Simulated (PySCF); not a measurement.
Gas-phase reaction: 2 (CH3)3SiCl ⇌ 2 SiCl + 3 C2H6

Computed with PySCF (xtb for GFN2) and rigid-rotor harmonic-oscillator thermochemistry at 1 bar. † marks an energy on the PBE0/def2-TZVP geometry and frequencies; other levels use their own. CCSD(T) freezes the core. 6-31G* has spherical d functions here. Open shells (unrestricted): SiCl (multiplicity 2); the rest are closed-shell singlets. GFN2 has no spin-polarisation term. Spin-orbit splitting is ignored; it lowers the true energy and changes the entropy of SiCl. B3LYP is the form with VWN-RPA correlation. CCSD(T) isn't extrapolated to the basis-set limit.

```csv
level,"ΔH°(298 K), kJ"
B3LYP/6-31G*,615
B3LYP/def2-TZVP†,649
BLYP/def2-TZVP†,602
CCSD(T)/def2-SVP†,___
GFN2-xTB,449
HF/def2-TZVP†,___
PBE/def2-SVP,669
PBE/def2-TZVP†,___
PBE0/def2-SVP†,698
LDA/def2-TZVP†,___
```

Problem. Some entries are withheld; supply them.

Solution. 
- CCSD(T)/def2-SVP†, ΔH°(298 K), kJ: 642
- HF/def2-TZVP†, ΔH°(298 K), kJ: 592
- PBE/def2-TZVP†, ΔH°(298 K), kJ: 682
- LDA/def2-TZVP†, ΔH°(298 K), kJ: 807
